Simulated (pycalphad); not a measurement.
An equivalent pycalphad script:

```python
from pycalphad import Database, equilibrium, calculate, variables as v
import numpy as np
db = Database('COST507.tdb')
comps = ['AL', 'W', 'VA']
phases = ['AL12W', 'AL2W', 'AL4W', 'AL5W', 'AL77W23', 'AL7W3', 'BCC_A2', 'FCC_A1', 'LIQUID']
eq = equilibrium(db, comps, phases, {v.X('W'): 0.4595, v.T: np.arange(3050, 499, -75), v.P: 101325, v.N: 1}, output=['HM', 'SM'])
```

Computed with pycalphad from the COST 507 light-alloy database (1999), at 1 atm. No gas phase is included, though pure Al would boil below 3050 K. These are 1990s assessments: newer ones move some temperatures and phases. Amounts are mole fractions of atoms. Diffusion is slow at the low end, where real alloys seldom reach equilibrium.

Results at three of the temperatures:

```
T = 2450.00 K, P = 101325 Pa, N = 1 mol of atoms
G = -169654 J/mol, H = 71450 J/mol, S = 98.41 J/(mol K)  (SER reference)
chemical potentials (J/mol): Al -177435, W -160501
phase             fraction      x(Al)       x(W)
LIQUID              0.7623     0.6895     0.3105
BCC_A2              0.2377     0.0628     0.9372
```

```
T = 1550.00 K, P = 101325 Pa, N = 1 mol of atoms
G = -88212 J/mol, H = 28731 J/mol, S = 75.45 J/(mol K)  (SER reference)
chemical potentials (J/mol): Al -90587, W -85417
phase             fraction      x(Al)       x(W)
AL4W                0.5971     0.8000     0.2000
BCC_A2              0.4029     0.1559     0.8441
```

```
T = 950.00 K, P = 101325 Pa, N = 1 mol of atoms
G = -47109 J/mol, H = 10268 J/mol, S = 60.40 J/(mol K)  (SER reference)
chemical potentials (J/mol): Al -50792, W -42777
phase             fraction      x(Al)       x(W)
AL4W                0.6436     0.8000     0.2000
BCC_A2              0.3564     0.0719     0.9281
```

Changes of the phase set, refined by bisection:

```json
[
 {"T (K)": "1925.7", "phases above": "bcc + liquid", "phases below": "AL2W + bcc"},
 {"T (K)": "1602.6", "phases above": "AL2W + bcc", "phases below": "AL7W3 + bcc"},
 {"T (K)": "1580.1", "phases above": "AL7W3 + bcc", "phases below": "AL77W23 + bcc"},
 {"T (K)": "1571.1", "phases above": "AL77W23 + bcc", "phases below": "AL4W + bcc"}
]
```

Database names, with the compositions (at.%) that they take in these runs: AL2W: Al 67 W 33; AL4W: Al 80 W 20. BCC_A2 is bcc.
